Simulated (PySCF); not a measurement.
Gas-phase reaction: Si + C4H6 (butadiene) = vinylsilane + 2 C

Energies from PySCF, thermal terms from the rigid-rotor harmonic-oscillator model, ideal gas at 1 bar. † marks an energy on the PBE0/def2-TZVP geometry and frequencies; other levels use their own. 6-31G* has spherical d functions here. Open shells (unrestricted): Si (multiplicity 3, electronic degeneracy 9), C (multiplicity 3, electronic degeneracy 9); the rest are closed-shell singlets. Spin-orbit splitting is ignored; it lowers the true energy and changes the entropy of Si, C. B3LYP is the form with VWN-RPA correlation. The harmonic model lacks anharmonicity and excited electronic states, which grow with temperature; levels with a mode under 35 cm⁻¹ are left out. Internal rotation in C4H6 (butadiene), vinylsilane is treated as a harmonic vibration of one conformer, which makes the entropy rough.

ΔH° and ΔS° at 298 K: B3LYP/6-31G* 978 kJ, 157 J/K; B3LYP/def2-TZVP† 962 kJ, 157 J/K; BLYP/def2-TZVP† 977 kJ, 157 J/K.

### Question
With the heat capacities included, give log10 K (1 bar) at 500, 1000, 1600, 1800, 2000 K from B3LYP/6-31G*, B3LYP/def2-TZVP†, BLYP/def2-TZVP†.

### Answer
```tsv
T (K)	B3LYP/6-31G*	B3LYP/def2-TZVP†	BLYP/def2-TZVP†
500	-93.8	-92.1	-93.7
1000	-42.4	-41.5	-42.3
1600	-23.0	-22.4	-22.9
1800	-19.3	-18.8	-19.3
2000	-16.5	-16.0	-16.4
```
